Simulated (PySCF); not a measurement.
Gas-phase reaction: 2 InCl + 3 InCl₂ + C₂F₅ = 5 InF + 2 CCl₄

Computed with PySCF and rigid-rotor harmonic-oscillator thermochemistry at 1 bar. † marks an energy on the PBE0/def2-TZVP geometry and frequencies; other levels use their own. MP2 freezes the core. Open shells (unrestricted): InCl₂ (multiplicity 2), C₂F₅ (multiplicity 2); the rest are closed-shell singlets. In: scalar-relativistic def2 core potential, no spin-orbit coupling. InCl₂, C₂F₅: computed as isolated molecules; such fragments, hydroxides, amides, oligomers or adducts are transient or little studied in the gas. MP2 isn't extrapolated to the basis-set limit.

MP2/def2-TZVPP† gives ΔH°(298 K) = 162 kJ.

### Question
What do PBE0/def2-TZVP, LDA/def2-TZVP†, PBE/def2-SVP give?

### Answer
PBE0/def2-TZVP: 288 kJ; LDA/def2-TZVP†: 197 kJ; PBE/def2-SVP: 336 kJ. For scale, ΔH°(298 K) is 162 kJ at this level, 235 kJ at ωB97M-V/def2-TZVP†, and runs from 162 to 598 kJ over the 16 levels computed.
